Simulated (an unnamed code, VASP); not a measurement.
## Cross-check of GaF between VASP and the unnamed code

One calculation is typed for both programs; each brings its own data sets. How far apart do they land? The cell is generated by rule, not measured, and may not be a known phase. The two relaxations start from unlike cells of this crystal (the structure described is the unnamed code's start), so only their ends are compared. Other levels of theory on this material are compared in a session of their own.

Calculated with the unnamed code; plane waves, with VASP 6.6.1 beside it; r2SCAN.

The structure was built from a prototype and need not be the compound's stable phase.

### 1. The starting structure

The structure is cubic, space group Fm-3m (No. 225). Conventional cell: a = 5.137 Å, b = 5.137 Å, c = 5.137 Å, α = 90.00°, β = 90.00°, γ = 90.00°. Nearest to Ga lie 6 F at 2.57 Å. Nearest to F lie 6 Ga at 2.57 Å. Farther neighbours and most contacts between anions are not listed.

### 2. The unnamed code: relaxation of cell and atoms, r2SCAN

The unnamed code runs on its default PAW (the set named soft_2) files.

The relaxed volume is the usual yardstick between codes: in a stiff, nearly cubic crystal its relative difference is about their pressure difference at one cell divided by the bulk modulus.

File input.yaml:

```yaml
crystal:
  lattice:
    - [-1.8160162218, 1.8160162218, 2.5686334163]
    - [1.8160162218, -1.8160162218, 2.5686334163]
    - [1.8160162218, 1.8160162218, -2.5686334163]
  atoms:
    - { symbol: Ga, position: [0.0, 0.0, 0.0] }
    - { symbol: F, position: [0.5, 0.5, 0.0] }
kpoints:
  mp_grid: { grid: [12, 12, 12] }
hamiltonian:
  xc: r2scan
scf:
  occupations: { method: fixed }
output:
  forces: true
  stress: true
  eigenvalues: true
relax:
  adjacent_minimum: "off"
  f_tol: 0.001
  max_steps: 60
  cell: { stress_tol: 0.01 }
```

Command:

```bash
$ dft run input.yaml --threads 8 --pin off --max-ram 14336MiB --backend cpu --events-out ev --progress --plain --runs-dir out
```

Numbers of over 12 decimals in the logs are rounded to 6 here.

The program printed:

```text
Engine: dft, aarch64-unknown-linux-gnu
Pseudopotentials: kind: paw
Pseudopotential: Ga, paw, valence charge 13, recommended cutoff 500 eV (meta_gga), Ga.paw
Pseudopotential: F, paw, valence charge 7, recommended cutoff 500 eV (meta_gga), F.paw
Functional definition: r2SCAN
  parameter k0 = 0.174
  parameter k1 = 0.065
  parameter a1 = 4.9479
  exchange = r2scan_x(k0 = k0, k1 = k1, a1 = a1)
  correlation = r2scan_c
Crystal: 2 atoms, lattice volume = 33.885 Å³
Basis set: ecut = 500 eV, 869 PW (Γ), exchange–correlation on 108×108×108 points (64 copies of the dense FFT grid, shifted against one another)
Bands: 14, of which v1, the nominal top of the filled ones, is band 10 counted from 1 (9 counted from 0)
Symmetry: 16 space group operations
Space group: I4/mmm (ITA 139), of the structure as read, at distance tolerance 3.2e-5 Å
k-points: 163 of 1728
Non-local potential: Ga, projectors of the file, l = 0: 2, l = 1: 2, l = 2: 3, l = 3: 1
Non-local potential: F, projectors of the file, l = 0: 2, l = 1: 2, l = 2: 1
PAW form: soft (Blöchl's): semilocal exchange-correlation on the pseudo side does not see the compensation charge
PAW frozen core: Ga, regenerated for the run's functional (the file was generated under x = pbe(κ = 0.804, μ = 0.219515), c = pbe(β = 0.066725))
PAW frozen core: F, regenerated for the run's functional (the file was generated under x = pbe(κ = 0.804, μ = 0.219515), c = pbe(β = 0.066725))
PAW one-centre angular grid: Ga, 590 points (default); XC on 160 Gauss nodes
PAW one-centre angular grid: F, 302 points (default); XC on 160 Gauss nodes
Initial density: superposition of atomic densities (neutral atoms: chi_scale 0, normalization atom), corrected by the library's trained network
Initial wavefunctions: pseudopotential atomic-orbital guess
Functional: x = r2scan, c = r2scan; τ floored in thin density (d = 2e-4 eV/Å³)
SCF iter   1: F=—  HF=-4599.845372 eV  |F-HF|=—  |Δ(HF+E_count)|=         —  Δρ=1.54e-2  dr2=7.50e-2  dr2_τ=3.06e-2  ethr=1.77e-3  ⟨swp⟩=4.0  Hψ=10448  notcnv=0  defer=212
preconditioner: auto → none  [insulator: Δε(μ)=1.491 eV  Ē_g=18.353 eV  n_scr=14 (ndim 8)  ℏωp=28.5 eV  f_vac=0.017  ε∞_Penn≈3.4]
SCF iter   2: F=—  HF=-4599.847894 eV  |F-HF|=—  |Δ(HF+E_count)|=   2.52e-3  Δρ=1.20e-2  dr2=2.30e-2  dr2_τ=3.90e-3  ethr=3.75e-4  ⟨swp⟩=2.0  Hψ=5583  notcnv=0  defer=288
SCF iter   3: F=—  HF=-4599.842431 eV  |F-HF|=—  |Δ(HF+E_count)|=   5.46e-3  Δρ=2.23e-3  dr2=1.25e-3  dr2_τ=1.10e-4  ethr=1.15e-4  ⟨swp⟩=2.0  Hψ=4253  notcnv=0  defer=293
SCF iter   4: F=—  HF=-4599.842180 eV  |F-HF|=—  |Δ(HF+E_count)|=   2.51e-4  Δρ=1.18e-3  dr2=1.78e-4  dr2_τ=2.66e-5  ethr=6.24e-6  ⟨swp⟩=2.5  Hψ=3722  notcnv=0  defer=311
SCF iter   5: F=—  HF=-4599.842124 eV  |F-HF|=—  |Δ(HF+E_count)|=   5.61e-5  Δρ=2.10e-4  dr2=1.38e-5  dr2_τ=7.07e-7  ethr=8.90e-7  ⟨swp⟩=2.0  Hψ=4046  notcnv=0  defer=216
SCF iter   6: F=—  HF=-4599.842122 eV  |F-HF|=—  |Δ(HF+E_count)|=   1.19e-6  Δρ=1.42e-4  dr2=6.17e-6  dr2_τ=3.36e-7  ethr=6.88e-8  ⟨swp⟩=2.0  Hψ=3912  notcnv=0
SCF iter   7: F=—  HF=-4599.842121 eV  |F-HF|=—  |Δ(HF+E_count)|=   1.32e-6  Δρ=4.88e-5  dr2=7.27e-7  dr2_τ=2.16e-8  ethr=3.09e-8  ⟨swp⟩=1.4  Hψ=2667  notcnv=0
SCF iter   8: F=-4599.842121 eV  HF=-4599.842121 eV  |F-HF|=2.09e-8  |Δ(HF+E_count)|=   1.73e-7  Δρ=8.88e-6  dr2=2.45e-8  dr2_τ=7.05e-10  ethr=5.00e-10  ⟨swp⟩=4.0  Hψ=10433  notcnv=0
SCF 1 converged in 8 iterations: F = -4599.842121 eV  dr2 = 2.45e-8
  greatest PAW one-centre occupation: 0.995 electrons in one spin orbital (limit 2), on the Ga atom at site 0 (counted from 0), in its partial waves of l = 2
relax step   1: F+E_penalty+E_count = -4599.84212088 eV  Δ(F+E_penalty+E_count) = +0.000e0 eV  max|allowed force component| = 3.205e-30 eV/Å  Δτ_max = 0.0000 Å  P = +1.604 GPa  Ω = 33.885 Å³  (8 SCF iters, dr2 threshold 1.00e-7 eV, accepted)
[...]
relax step   2: F+E_penalty+E_count = -4599.84725869 eV  Δ(F+E_penalty+E_count) = -5.138e-3 eV  max|allowed force component| = 2.800e-29 eV/Å  Δτ_max = 0.0000 Å  P = +0.051 GPa  Ω = 35.031 Å³  energy of the carried Pulay correction = -6.161e-4 eV  (8 SCF iters, dr2 threshold 2.00e-7 eV, accepted)
[...]
relax step   3: F+E_penalty+E_count = -4599.84724498 eV  Δ(F+E_penalty+E_count) = +1.371e-5 eV  max|allowed force component| = 8.289e-31 eV/Å  Δτ_max = 0.0000 Å  P = +0.004 GPa  Ω = 35.070 Å³  energy of the carried Pulay correction = -6.366e-4 eV  (5 SCF iters, dr2 threshold 6.86e-9 eV, accepted)
[...]
relax step   4: F+E_penalty+E_count = -4599.84784675 eV  Δ(F+E_penalty+E_count) = -6.018e-4 eV  max|allowed force component| = 3.155e-30 eV/Å  Δτ_max = 0.0000 Å  P = -0.005 GPa  Ω = 35.070 Å³  stress off target by 6.96e-3 GPa  SCF on the basis re-selected at this cell (its energy is not comparable with the rows above)  (7 SCF iters)
basis re-selected at this cell: Δ(F+E_penalty+E_count) = -6.018e-4 eV, ΔP = -0.009 GPa vs the last step (what re-selecting the basis moved, of the pressure what is left beyond the Pulay correction that the steps carried, after the strain that the cell walked since its last selection, with what the two solves' SCF thresholds leave and, on support functions, any second-order correction that the steps lacked; it is no m [...]
SCF converged after 7 iterations
Free energy (F): -4599.847847 eV
Harris-Foulkes:  -4599.847847 eV  (|F-HF|=1.82e-12)
Internal energy: -4599.847847 eV  (E = F + TS)
E sigma→0 (E₀):  -4599.847847 eV
Fermi energy:    4.515775 eV
--- Per-component energies (eV) ---
  E_band       = -129.464170
  E_kinetic    = 319.399485
  E_local      = -2525.788480  (includes V_loc(G=0)·N_el)
  E_nonlocal   = 493.404506
  E_hartree    = 1112.502034
  E_xc         = -141.569389
  E_vxc        = -175.425632  (∫ρ·V_xc dr)
  E_paw        = -2197.331774  (= ΣΔE_a)
  E_vpaw       = -477.881413  (= ΣTr[D̂ρ^β])
  E_aug_tail   = 0.000993  (compensation charges beyond the density's cutoff)
  E_vtau       = 11.822290  (kinetic-family band-sum trace: ∫τ·v_τ [+ j·A + Jᵃ·Aᵃ] dr)
  E_ewald      = -1659.780761
  E_core_change = -0.684461  (= ΣΔE_core)
  E_smearing   = -0.000000  (= −TS)
  E_closure    = -0.000000  (closes the sum)
  Σ components = -4599.847847   (vs F -4599.847847, Δ=0.00e0)
--- Forces (eV/Å), atoms counted from 1 ---
  atom   1  Ga     0.00000000     0.00000000     0.00000000
  atom   2  F      0.00000000     0.00000000     0.00000000
  max |Σ_I F_I| component: 6.31e-30 eV/Å
--- Stress (GPa, compression-positive) ---
       -0.004710       0.000000       0.000000
        0.000000      -0.004710       0.000000
        0.000000      -0.000000      -0.006960
  P = ⅓ Tr σ = -0.0055 GPa (-0.055 kbar)
--- Band table (eV; the first three rows and the last of 163) ---
  k-point 0: bands = [... 6 lower, -0.4907, 0.6488, 0.6488, 0.6492, 13.4677, 13.4695, 13.4695, 17.2777]
  k-point 1: bands = [... 6 lower, -0.7462, 0.6208, 0.6213, 1.0730, 12.6370, 13.1034, 13.1050, 16.2121]
  k-point 2: bands = [... 6 lower, -1.0568, 0.5426, 0.5431, 1.8293, 10.9758, 12.4535, 12.4548, 14.9231]
  k-point 162: bands = [... 6 lower, -0.7387, 0.1969, 0.1969, 2.2395, 8.3159, 11.3032, 11.3032, 12.5637]
--- Relaxed structure (3 steps of the walk, 3 accepted, 1 SCFs on fresh bases) ---
  F+E_penalty+E_count = -4599.84784675 eV   max|allowed force component| = 3.155e-30 eV/Å   (the final SCF, on the basis selected at the relaxed cell)
  cell:  # Å, volume = 35.0704 Å³
    - [-1.836980, 1.836980, 2.598194]
    - [1.836980, -1.836980, 2.598194]
    - [1.836980, 1.836980, -2.598194]
  atoms:
    - { symbol: Ga, position: [0, 0, 0] }
    - { symbol: F, position: [0.5, 0.5, 0] }
```

Wall time 5.6 s (8 threads of Arm Neoverse V2, shared host); peak memory 0.51 GiB.

The column dr2 measures how far the density is from self-consistency, as an energy; F and HF (Harris–Foulkes) agree once it is small.

### 3. VASP: relaxation of cell and atoms, r2SCAN

Its own start cell and the same functional and mesh now go to VASP, with its own data sets.

Lines of VASP's logs that name or quote its potential files are left out.

File INCAR:

```
SYSTEM = GaF
PREC = Accurate
ENCUT = 660
EDIFF = 1E-07
NELM = 120
ISMEAR = 0
SIGMA = 0.01
LREAL = .FALSE.
ALGO = Normal
METAGGA = R2SCAN
LASPH = .TRUE.
NBANDS = 16
LORBIT = 11
LWAVE = .FALSE.
LCHARG = .FALSE.
ISIF = 3
IBRION = 2
NSW = 80
EDIFFG = -0.005
GGA_COMPAT = .FALSE.
NELMIN = 4
EFERMI = MIDGAP
LMIXTAU = .TRUE.
KPAR = 2
```

File POSCAR:

```
GaF
1.0
   -1.8319607977      1.8319607977      2.5911096199
    1.8319607977     -1.8319607977      2.5911096199
    1.8319607977      1.8319607977     -2.5911096199
Ga F
1 1
Direct
    0.0000000000      0.0000000000      0.0000000000
    0.5000000000      0.5000000000      0.0000000000
```

File KPOINTS:

```
Automatic mesh
0
Gamma
12 12 12
0 0 0
```

Potentials, in the order of the species: Ga_d and F (PBE family, release 64).

Command:

```bash
$ mpirun -np 2 vasp_std
```

The program printed:

```text
[banner, memory and clock lines left out]
running    2 mpi-ranks, on    1 nodes
 distrk:  each k-point on    1 cores,    2 groups
 distr:  one band on    1 cores,    1 groups

 POSCAR found type information on POSCAR GaF
 POSCAR found :  2 types and       2 ions
|                                                                             |
|               ----> ADVICE to this user running VASP <----                  |
|                                                                             |
|     You enforced a specific xc type in the INCAR file but a different       |
|     [... a line on the potential file left out ...]
|     I HOPE YOU KNOW WHAT YOU ARE DOING!                                     |
|                                                                             |

 LDA part: xc-table for (None), standard interpolation
 POSCAR, INCAR and KPOINTS ok, starting setup
 FFT: planning ... GRIDC
 FFT: planning ... GRID_SOFT
 FFT: planning ... GRID
 WAVECAR not read
 entering main loop
       N       E                     dE             d eps       ncg     rms          rms(c)
DAV:   1     0.131400614233E+03    0.13140E+03   -0.12580E+04  5448   0.233E+03
DAV:   2    -0.992098581662E+01   -0.14132E+03   -0.13375E+03  5968   0.426E+02
DAV:   3    -0.219641447767E+02   -0.12043E+02   -0.12014E+02  5928   0.101E+02
DAV:   4    -0.221440900555E+02   -0.17995E+00   -0.17993E+00  6672   0.132E+01
DAV:   5    -0.221468287158E+02   -0.27387E-02   -0.27386E-02  6184   0.142E+00    0.505E+00
DAV:   6    -0.172414422542E+02    0.49054E+01   -0.21436E+00  6648   0.174E+01    0.128E+00
DAV:   7    -0.172151861585E+02    0.26256E-01   -0.94465E-01  6032   0.104E+01    0.130E+00
DAV:   8    -0.181419321528E+02   -0.92675E+00   -0.54565E-01  5432   0.753E+00    0.528E-01
DAV:   9    -0.170155450529E+02    0.11264E+01   -0.54318E-01  5368   0.622E+00    0.927E-01
DAV:  10    -0.172719329011E+02   -0.25639E+00   -0.43742E-01  5280   0.454E+00    0.331E-01
DAV:  11    -0.172778040115E+02   -0.58711E-02   -0.11380E-02  6512   0.105E+00    0.554E-01
DAV:  12    -0.172763774550E+02    0.14266E-02   -0.50519E-04  5752   0.270E-01    0.521E-01
DAV:  13    -0.172942882021E+02   -0.17911E-01   -0.39114E-02  5248   0.181E+00    0.118E-01
DAV:  14    -0.172941742605E+02    0.11394E-03   -0.13383E-03  6672   0.309E-01    0.742E-02
[...]
DAV:  19    -0.172943612634E+02   -0.19480E-05   -0.95916E-06  5696   0.312E-02    0.196E-02
DAV:  20    -0.172943622441E+02   -0.98074E-06   -0.45537E-06  6496   0.231E-02    0.113E-02
DAV:  21    -0.172943641817E+02   -0.19376E-05   -0.41043E-06  5456   0.188E-02    0.402E-03
DAV:  22    -0.172943663633E+02   -0.21816E-05   -0.22591E-06  5384   0.122E-02    0.100E-03
DAV:  23    -0.172943673343E+02   -0.97100E-06   -0.14008E-07  4568   0.355E-03    0.215E-04
DAV:  24    -0.172943670478E+02    0.28658E-06   -0.47902E-08  4168   0.217E-03    0.223E-04
DAV:  25    -0.172943671728E+02   -0.12507E-06   -0.55038E-09  2800   0.828E-04    0.259E-04
DAV:  26    -0.172943670764E+02    0.96454E-07   -0.31535E-09  2848   0.634E-04
   1 F= -.17294367E+02 E0= -.17294367E+02  d E =-.172944E+02
 curvature:   0.00 expect dE= 0.000E+00 dE for cont linesearch  0.000E+00
 trial: gam= 0.00000 g(F)=  0.769E-58 g(S)=  0.145E-04 ort = 0.000E+00 (trialstep = 0.100E+01)
 search vector abs. value=  0.145E-04
 bond charge predicted
       N       E                     dE             d eps       ncg     rms          rms(c)
DAV:   1    -0.172946282785E+02   -0.26111E-03   -0.33748E-03  6552   0.797E-01    0.111E-01
DAV:   2    -0.172944209631E+02    0.20732E-03   -0.72813E-04  5568   0.278E-01    0.353E-02
DAV:   3    -0.172944031724E+02    0.17791E-04   -0.55647E-05  5824   0.922E-02    0.186E-02
DAV:   4    -0.172943723943E+02    0.30778E-04   -0.12978E-05  6552   0.489E-02    0.348E-03
DAV:   5    -0.172943818521E+02   -0.94578E-05   -0.11926E-05  5248   0.329E-02    0.172E-03
DAV:   6    -0.172943803428E+02    0.15092E-05   -0.29256E-06  5280   0.143E-02    0.741E-04
DAV:   7    -0.172943799355E+02    0.40736E-06   -0.45286E-08  4320   0.251E-03    0.285E-04
DAV:   8    -0.172943788341E+02    0.11014E-05   -0.15954E-07  4208   0.332E-03    0.415E-04
DAV:   9    -0.172943789850E+02   -0.15097E-06   -0.91787E-08  4040   0.268E-03    0.497E-05
DAV:  10    -0.172943786366E+02    0.34845E-06   -0.31806E-09  2800   0.665E-04    0.563E-05
DAV:  11    -0.172943786719E+02   -0.35328E-07   -0.38202E-10  2768   0.248E-04
   2 F= -.17294379E+02 E0= -.17294379E+02  d E =-.115956E-04
 trial-energy change:   -0.000012  1 .order   -0.000009   -0.000014   -0.000004
 step:   1.1764(harm=  1.4408)  dis= 0.00000  next Energy=   -17.294379 (dE=-0.120E-04)
 reached required accuracy - stopping structural energy minimisation
```

Parts of OUTCAR (step 3):

```text
ion  position               nearest neighbor table
   1  0.000  0.000  0.000-
   2  0.500  0.500  0.000-

  LATTYP: Found a body centered tetragonal cell.
 ALAT       =     3.6639215954
 C/A-ratio  =     1.4143914123

 Subroutine GETGRP returns: Found 16 space group operations
 (whereof 16 operations were pure point group operations)

The static configuration has the point symmetry D_4h.

 Found    163 irreducible k-points:

   k-points           NKPTS =    163   k-points in BZ     NKDIM =    163   number of bands    NBANDS=     16

   dimension x,y,z NGX =    32 NGY =   32 NGZ =   32
   dimension x,y,z NGXF=    64 NGYF=   64 NGZF=   64

   ENCUT  =  660.0 eV  48.51 Ry    6.96 a.u.   7.68  7.68  7.68*2*pi/ulx,y,z

   NELECT =      20.0000    total number of electrons

 k-points in reciprocal lattice and weights: Automatic mesh
   0.00000000  0.00000000  0.00000000       0.001
   0.08333333  0.00000000 -0.00000000       0.005
   0.16666667  0.00000000 -0.00000000       0.005
   0.25000000  0.00000000 -0.00000000       0.005
   0.33333333  0.00000000  0.00000000       0.005
   0.41666667  0.00000000 -0.00000000       0.005
   0.50000000  0.00000000 -0.00000000       0.002
   0.08333333  0.08333333 -0.00000000       0.005
   0.16666667  0.08333333 -0.00000000       0.009
[...]
-0.41666667 -0.41666667  0.41666667       0.001
   0.50000000  0.50000000  0.50000000       0.001

 average (electrostatic) potential at core
       1 -72.4863       2 -81.3101

 E-fermi :   2.3482

 k-point     1 :       0.0000    0.0000    0.0000
  band No.  band energies     occupation
    ...
      6     -12.5536      2.00000
      7      -3.4197      2.00000
      8      -2.2932      2.00000
      9      -2.2932      2.00000
     10      -2.2928      2.00000
     11      10.6099      0.00000
     12      10.6116      0.00000
     13      10.6116      0.00000
     14      14.4101      0.00000
     15      14.4107      0.00000
    ...

 k-point     2 :       0.0833    0.0000   -0.0000
  band No.  band energies     occupation
    ...
      6     -12.5546      2.00000
      7      -3.6440      2.00000
      8      -2.2916      2.00000
      9      -2.2913      2.00000
     10      -1.9833      2.00000
     11       9.8322      0.00000
     12      10.3798      0.00000
     13      10.3809      0.00000
     14      13.9257      0.00000
     15      14.6617      0.00000
    ...

 k-point     3 :       0.1667    0.0000   -0.0000
  band No.  band energies     occupation
    ...
      6     -12.5562      2.00000
      7      -4.0193      2.00000
      8      -2.2868      2.00000
      9      -2.2866      2.00000
     10      -1.3538      2.00000
     11       8.2484      0.00000
     12       9.8532      0.00000
     13       9.8544      0.00000
     14      13.4591      0.00000
     15      15.2590      0.00000
    ...

  Total        0.0044942      0.0044942      0.0039865      0.0000000      0.0000000      0.0000000
  in kB        0.2067969      0.2067969      0.1834361      0.0000000      0.0000000      0.0000000
  external PRESSURE =       0.1990100 kB  Pullay stress =       0.0000000 kB

  energy-cutoff  :      660.00
  volume of cell :       34.82
      direct lattice vectors                 reciprocal lattice vectors
    -1.832594196  1.832594196  2.591970543     0.000000000  0.272837271  0.192903427
     1.832594196 -1.832594196  2.591970543     0.272837271  0.000000000  0.192903427
     1.832594196  1.832594196 -2.591970543     0.272837271  0.272837271  0.000000000

 POSITION                                       TOTAL-FORCE (eV/Angst)
 -----------------------------------------------------------------------------------
     -1.83259      1.83259      2.59197         0.000000      0.000000      0.000000
      1.83259      1.83259      0.00000        -0.000000      0.000000     -0.000000
 -----------------------------------------------------------------------------------
    total drift:                               -0.000000     -0.000000      0.000000

  FREE ENERGIE OF THE ION-ELECTRON SYSTEM (eV)
  ---------------------------------------------------
  free  energy   TOTEN  =       -17.2943786719 eV

  energy  without entropy=      -17.2943786719  energy(sigma->0) =      -17.29437867

 reached required accuracy - stopping structural energy minimisation

 total charge
# of ion       s       p       d       tot
------------------------------------------
    1        1.265   0.132   9.941  11.338
    2        1.746   4.316   0.000   6.062
--------------------------------------------------
tot          3.011   4.448   9.941  17.400

[... 3 further parts left out ...]
```

### 4. Differences

Known differences besides the potentials themselves: VASP keeps PBE cores, the unnamed code makes them for the functional; fixed occupations in the unnamed code, narrow Gaussian smearing in VASP; the cutoff is 500 eV in the unnamed code and 660 eV in VASP; the unnamed code adds a Pulay correction to the stress that steers its cell, VASP none. Total energies have different zeros and are not compared.

Compared:

```csv
quantity,unnamed code,VASP,difference
volume (Å³),35.07,34.82,+0.72 %
"edge a after relaxation, in the typed setting (Å)",3.674,3.665,+0.24 %
```

### 5. What came out

```yaml
difference_in_volume_relaxation_of_cell_and_atoms_r2scan: 0.72 %
```

The difference in volume is 0.72 % (relaxation of cell and atoms, r2SCAN), within the 1.2 % picked in this series as the mark of a large difference, as far as the stopping tolerances let one tell. 6 further pairs of this series are not shown here. How closely two codes agree says nothing of how well the functional describes the real material.

[Lines on the potential files, build, host, timing and source positions are cut from VASP's logs without a mark.]

[Logs are printed without paths, hosts, clocks, repeated set-up lines and the standing remarks that a program may print on its own settings, such as how far it seeks lower states.]

[Hosts, paths, dates, database ids (printed as entryN), source tags and the programs' standing remarks are cut or masked in the printed files.]

[VASP runs that did not converge can be left out without a line of their own.]
